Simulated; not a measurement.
Output of an unnamed-code run (abridged):

```
WARN the atoms were moved onto the symmetric positions of the space group found under crystal.symmetry.tolerance 1.0e-5 (fractional …
WARN basis.ecutwfc = 420 eV, the default
WARN dft: RAYON_NUM_THREADS=1 ignored (pool sized by the plan → 1); use --threads N
Pseudopotentials: kind: paw
Pseudopotential: Fe, paw, valence charge 16
Pseudopotential: S, paw, valence charge 6
Crystal: 6 atoms, lattice volume = 86.823 Å³
Basis set: ecut = 420 eV, 1699 PW (Γ), exchange–correlation on 64×80×48 points (8 copies of the dense FFT grid, shifted against one another)
Bands: 39, of which v1, the nominal top of the filled ones, is band 28 counted from 1 (27 counted from 0)
Symmetry: 8 space group operations
Space group: Pnnm (ITA 58), of the structure as read, at distance tolerance 4.4e-5 Å
Magnetic group: BNS 58.393 (UNI 491), of the structure as read, at distance tolerance 4.4e-5 Å
k-points: 60 of 240
Initial density: superposition of atomic densities (chi_scale 0.1, normalization cell, long waves kept (reshape's long-wave potential 0.00 eV rms))
Starting moments: Σ|m| = 8 μB on 2 of 6 sites
Initial wavefunctions: pseudopotential atomic-orbital guess
Eigensolver: davidson
Functional: x = pbe(κ = 0.804, μ = 0.2195149727645171), c = pbe(β = 0.06672455060314922)
SCF iter   1: F=—  HF=-12573.606470 eV  |F-HF|=—  |Δ(HF+E_count)|=         —  Δρ=2.12e-1 (↑2.12e-1 ↓2.07e-1)  dr2=2.90e0  dr2_m=3.39e1  M=0.084 μB ∫|m|=1.259 μB  β_m=0.30  ethr=3.10e-3  ⟨swp⟩=6.3  Hψ=18896  notcnv=0  defer=48
Mixer restart at iter 1: flushing history
all-band conjugate gradients solve this SCF's bands
preconditioner: auto → Kerker (q_TF=auto, 2.536 Å⁻¹)
spin=Collinear: Kerker preconditioning applied to the charge; magnetization (m = ρ↑ − ρ↓) channel mixes plain (no charge-response kernel on spin).
SCF iter   2: F=—  HF=-12572.639967 eV  |F-HF|=—  |Δ(HF+E_count)|=   9.67e-1  Δρ=1.58e-1 (↑1.50e-1 ↓1.58e-1)  dr2=2.54e0  dr2_m=1.82e1  M=0.009 μB ∫|m|=0.958 μB  β_m=0.65  ethr=3.10e-3  ⟨swp⟩=1.9  Hψ=6082  notcnv=0  defer=332
   [... lines left out ...]
SCF iter  10: F=—  HF=-12572.233424 eV  |F-HF|=—  |Δ(HF+E_count)|=   3.61e-6  S|Δr|=   3.20e-9  Δρ=1.00e-4 (↑1.00e-4 ↓9.93e-5)  dr2=3.29e-5  dr2_m=2.13e-10  M=-0.000 μB ∫|m|=0.000 μB  β_m=0.98  ethr=4.30e-9  ⟨swp⟩=2.0  Hψ=7434  notcnv=0  defer=596
SCF iter  11: F=—  HF=-12572.233421 eV  |F-HF|=—  |Δ(HF+E_count)|=   3.06e-6  S|Δr|=   2.65e-9  Δρ=4.38e-6 (↑4.20e-6 ↓4.38e-6)  dr2=9.59e-8  dr2_m=2.38e-10  M=-0.000 μB ∫|m|=0.000 μB  β_m=0.99  ethr=1.79e-10  ⟨swp⟩=9.6  Hψ=26335  notcnv=0
SCF iter  12: F=—  HF=-12572.233421 eV  |F-HF|=—  |Δ(HF+E_count)|=   7.93e-8  S|Δr|=  1.12e-10  Δρ=8.16e-6 (↑8.16e-6 ↓7.72e-6)  dr2=1.96e-7  dr2_m=6.48e-11  M=-0.000 μB ∫|m|=0.000 μB  β_m=0.85  ethr=1.71e-10  ⟨swp⟩=4.2  Hψ=15302  notcnv=0  recentre
SCF iter  13: F=-12572.233421 eV  HF=-12572.233421 eV  |F-HF|=1.75e-9  |Δ(HF+E_count)|=   1.60e-8  S|Δr|=  1.67e-10  Δρ=1.27e-6 (↑1.27e-6 ↓1.17e-6)  dr2=4.13e-9  dr2_m=7.47e-12  M=-0.000 μB ∫|m|=0.000 μB  ethr=1.71e-10  ⟨swp⟩=1.4  Hψ=12718  notcnv=0
SCF 1 converged in 13 iterations: F = -12572.233421 eV  dr2 = 4.13e-9
WARN: the starting moments were not kept: the SCF closed with an absolute magnetisation of 6.3e-7 μB, where they sum to 8 μB in size (2 sites) …
Stability not checked (fill_not_monotonic)
SCF converged after 13 iterations
Magnetization: -0.0000 μB (28.0000 up, 28.0000 down)
Absolute magnetization: 0.0000 μB (∫|ρ↑−ρ↓|, with the PAW one-centre terms)
Spin contamination: 0.0000 ħ² per cell (⟨S²⟩ above its minimum at these occupations)
Per-site moments (μB) at R_I (Å): [(1.253575885274403e-8, 0.942738943834854), (1.253575891121304e-8, 0.942738943834854), (1.7358974272492513e-8, 0.9325079438609293), (1.7358974366602095e-8, 0.9325079438609296), (1.7358974246787988e-8, [...]
Free energy (F): -12572.233421 eV
F+E_penalty+E_count: -12572.233421 eV  (lagrangian_ev)
Harris-Foulkes:  -12572.233421 eV  (|F-HF|=1.75e-9)
Internal energy: -12572.233421 eV  (E = F + TS)
E sigma→0 (E₀):  -12572.233421 eV
Fermi energy:    11.874803 eV
Step filling:    the computed levels leave a gap of 0.7617 eV = 7.6 smearing widths
--- Per-component energies (eV) ---
  E_band       = -542.557094
  E_kinetic    = 1135.137875
  E_local      = -6309.457120  (includes V_loc(G=0)·N_el)
   [... lines left out ...]
--- Stress (GPa, compression-positive) ---
       -7.970051       0.000000      -0.000000
        0.000000      -9.042341       0.000000
       -0.000000       0.000000      -8.613206
  P = ⅓ Tr σ = -8.5419 GPa (-85.419 kbar)
  The stress holds the Pulay correction. Without it, at fixed plane waves, as pw.x and ABINIT print it: P = -8.5727 GPa
--- Band table (eV; the first three rows and the last of 120) ---
  k-point 0 ↑: bands = ["-75.0842", "-75.0841", "-41.2622", "-41.2617", "-41.1488", "-41.1484", "-41.1056", "-41.1049", "-4.8868", "-2.8321", "-0.8707", "-0.2794", "4.2172", "5.7043", "6.0332", "6.5989", "7.4821", "7.5215", "8.0000", "8.1250", [...]
  k-point 1 ↑: bands = ["-75.0842", "-75.0841", "-41.2621", "-41.2617", "-41.1487", "-41.1483", "-41.1067", "-41.1061", "-4.7639", "-2.8194", "-0.8130", "-0.2640", "4.3636", "5.7115", "6.0522", "6.4282", "6.9984", "7.4660", "7.9266", "8.1356", [...]
  k-point 2 ↑: bands = ["-75.0841", "-75.0840", "-41.2618", "-41.2615", "-41.1483", "-41.1480", "-41.1096", "-41.1091", "-4.4163", "-2.8333", "-0.6601", "-0.2348", "4.7272", "5.4615", "5.9509", "6.1796", "6.6219", "7.3298", "7.5603", "7.9735", [...]
  k-point 59 ↓: bands = ["-75.0839", "-75.0839", "-41.2614", "-41.2614", "-41.1477", "-41.1477", "-41.1134", "-41.1134", "-2.9570", "-2.9570", "-0.9707", "-0.9707", "4.6429", "4.6429", "4.8851", "4.8851", "7.8111", "7.8111", "7.8909", "7.8909", [...]
```

The structure:

```xyz
6
Lattice="4.5366 0.0000 0.0000 0.0000 5.5369 0.0000 0.0000 0.0000 3.4565" Properties=species:S:1:pos:R:3 pbc="T T T"
Fe     0.0000     0.0000     0.0000
Fe     2.2683     2.7684     1.7282
S      0.9091     2.0968     0.0000
S      3.1774     0.6716     1.7282
S      1.3592     4.8653     1.7282
S      3.6275     3.4401     0.0000
```
Moments meant for the start (each program seeds them in its own way; μB, in the order of the atoms Fe Fe S S S S): 4.0 4.0 0.0 0.0 0.0 0.0.

Write an input that gives this output.

Other spellings and defaults could give the same log, and not every line can be read from it. The input that was run (DFT, PBE, plane waves, default PAW files):

Input for the unnamed code:
```yaml
# FeS2
crystal:
  lattice:
    - [4.536603, 0.000000, 0.000000]
    - [0.000000, 5.536889, 0.000000]
    - [0.000000, 0.000000, 3.456498]
  atoms:
    - { symbol: Fe, position_ang: [0.000000, 0.000000, 0.000000], spin: 4.0 }
    - { symbol: Fe, position_ang: [2.268302, 2.768445, 1.728249], spin: 4.0 }
    - { symbol: S, position_ang: [0.909135, 2.096820, 0.000000] }
    - { symbol: S, position_ang: [3.177437, 0.671625, 1.728249] }
    - { symbol: S, position_ang: [1.359166, 4.865264, 1.728249] }
    - { symbol: S, position_ang: [3.627468, 3.440069, 0.000000] }
kpoints:
  mp_grid: { grid: [6, 5, 8] }
hamiltonian:
  xc: pbe
  pseudopotentials: { kind: paw }
magnetization:
  spin_polarized: true
scf:
  occupations: { method: cold, width: 0.1 }
output:
  forces: true
  eigenvalues: true
  stress: true
```

The starting cell was generated: these elements placed on a structure prototype, without a prior relaxation; it need not be a known phase or ordering of this composition. Its lattice was rescaled by a random factor within 2.5 % of one. The starting moments vanished: the run ended non-magnetic, which need not be the lowest state. The program warned that a starting moment was not kept. With a pressure of about -9 GPa the cell is away from its equilibrium volume at this level. The unnamed code's pressure includes its estimate of the finite-basis (Pulay) stress.

The unnamed code is a quantum-chemistry and plane-wave program.
